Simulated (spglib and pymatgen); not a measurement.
# KPH$_{3}$O$_{3}$F structure problem

```xyz
36
Lattice="6.5370 0.0000 0.0000 0.0000 10.9456 0.0000 -4.5085 0.0000 6.5210" Properties=species:S:1:pos:R:3 pbc="T T T"
K     -1.6021     3.5102     2.9338
K      3.6306     7.4353     3.5872
K      5.8849     8.9830     0.3267
K     -3.8564     1.9625     6.1943
H     -1.4151    10.3709     4.7414
H      3.4436     0.5746     1.7796
H      1.1893     4.8981     5.0400
H      0.8392     6.0474     1.4809
H      0.1406     0.4334     2.4734
H      1.8879    10.5121     4.0476
H      4.1422     5.9062     0.7871
H     -2.1137     5.0393     5.7339
H     -0.4250     2.4233     6.1903
H      2.4535     8.5222     0.3306
H      0.1993     7.8961     3.5911
H      1.8292     3.0494     2.9299
P     -0.5403     0.5199     4.6051
P      2.5688    10.4256     1.9159
P      0.3146     5.9927     5.1763
P      1.7139     4.9529     1.3446
O      0.8487     0.1149     5.0713
O      1.1798    10.8306     1.4496
O     -1.0744     5.5877     4.7101
O      3.1029     5.3578     1.8109
O     -0.5800     0.8800     3.0570
O      2.6085    10.0655     3.4639
O      4.8627     6.3528     0.2035
O     -2.8342     4.5928     6.3175
O     -1.1774     1.7097     5.3374
O      3.2059     9.2359     1.1836
O      0.9516     7.1825     4.4440
O      1.0769     3.7631     2.0769
F      4.6879     2.9870     0.3182
F     -2.6594     7.9585     6.2027
F     -0.4052     8.4598     2.9423
F      2.4337     2.4857     3.5787
```

Question: Find the space group, the conventional cell and the occupied Wyckoff positions.

Answer: Monoclinic, point group 2/m, Pearson symbol mP36; the primitive cell holds 36 atoms. Sites, in one of the equivalent choices of origin:

Space group P2₁/c (No. 14); a = 6.537 Å, b = 10.946 Å, c = 7.928 Å, α = 90.00°, β = 124.66°, γ = 90.00°

```
atom  site  symmetry       x       y       z
----  ----  --------  ------  ------  ------
K       4e         1  0.0652  0.3207  0.4499
H       4e         1  0.7150  0.0525  0.2729
H       4e         1  0.2831  0.0396  0.3793
H       4e         1  0.4103  0.7786  0.0507
P       4e         1  0.4044  0.4525  0.2062
O       4e         1  0.6662  0.4895  0.2777
O       4e         1  0.2346  0.0804  0.4688
O       4e         1  0.3844  0.3438  0.3185
F       4e         1  0.7508  0.2729  0.0488
```

Coordinates from mp-706608 of the Materials Project (computed, not measured). Analysis: spglib and pymatgen, 0.01 Å.
